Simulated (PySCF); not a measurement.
Gas-phase reaction: (H2SiO)3 + 3 H2O + 2 O3 ⇌ 3 Si(OH)4

Energies from PySCF, thermal terms from the rigid-rotor harmonic-oscillator model, ideal gas at 1 bar. † marks an energy on the PBE0/def2-TZVP geometry and frequencies; other levels use their own. 6-31G* has spherical d functions here. All species are closed-shell singlets. B3LYP is the form with VWN-RPA correlation. (H2SiO)3: computed as isolated molecules; such fragments, hydroxides, amides, oligomers or adducts are transient or little studied in the gas. Strong static correlation: O3.

B3LYP/def2-TZVP† gives ΔH°(298 K) = -2314 kJ.

What do B3LYP/6-31G*, PBE/def2-TZVP†, PBE0/def2-TZVP give?

B3LYP/6-31G*: -2170 kJ; PBE/def2-TZVP†: -2150 kJ; PBE0/def2-TZVP: -2351 kJ. For scale, ΔH°(298 K) is -2314 kJ at this level, -2428 kJ at ωB97M-V/def2-TZVP†, and runs from -2711 to -2061 kJ over the 18 levels computed.
